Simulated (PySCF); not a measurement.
C2H2, SMILES [C]=C (connectivity only; charge and spin as stated), neutral, multiplicity 1.

Geometry: PBE0-D3(BJ)/def2-TZVPD. The isomer is the one that the SMILES or the coordinates give; other isomers of the formula were not compared.

Two levels are set side by side: TDA-PBE/def2-TZVPD (PySCF) and EOM-CCSD/aug-cc-pVDZ (PySCF). Vertical, same geometry; the bases differ. Differences are taken from unrounded values.

| quantity | EOM-CCSD | TDA-PBE | TDA-PBE minus EOM-CCSD |
|---|---|---|---|
| lowest singlet excitation (eV) | 3.58 | 3.59 | 0.01 |
| lowest triplet excitation (TDA for PBE) (eV) | 1.98 | 1.90 | -0.08 |

Rough cost on one machine, each run with all the roots and properties that it gave: EOM-CCSD against TDA-PBE about 5 times.
